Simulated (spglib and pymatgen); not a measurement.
Li$_{5}$Mg in P-6m2

```cif
data_Li5Mg
_chemical_formula_sum 'Li5 Mg1'
_space_group_name_H-M_alt 'P-6m2'
_space_group_IT_number 187
_space_group_name_Hall 'P -6 2'
_cell_length_a 3.06219
_cell_length_b 3.06219
_cell_length_c 15.32283
_cell_angle_alpha 90.000
_cell_angle_beta 90.000
_cell_angle_gamma 120.000
loop_
_atom_site_label
_atom_site_type_symbol
_atom_site_symmetry_multiplicity
_atom_site_Wyckoff_symbol
_atom_site_fract_x
_atom_site_fract_y
_atom_site_fract_z
_atom_site_occupancy
Li1 Li 2 i 0.66667 0.33333 0.16976 1
Li2 Li 2 g 0.00000 0.00000 0.33337 1
Li3 Li 1 f 0.66667 0.33333 0.50000 1
Mg1 Mg 1 a 0.00000 0.00000 0.00000 1
```

Q: How many optical modes are there at Γ, of which symmetry, and which show in IR and Raman spectra?

A: Point group -6m2, 6 atoms in the primitive cell, 18 modes. Γ = 2A1' + 4E' + 4A2'' + 2E''. Acoustic: E' + A2''. IR active: 3E' + 3A2''. Raman active: 2A1' + 3E' + 2E''. Silent: none. (Labels as in phonopy's character tables, standard setting.)

Structure: Materials Project mp-1094590, relaxed with DFT. Analysis: spglib and pymatgen, 0.01 Å.
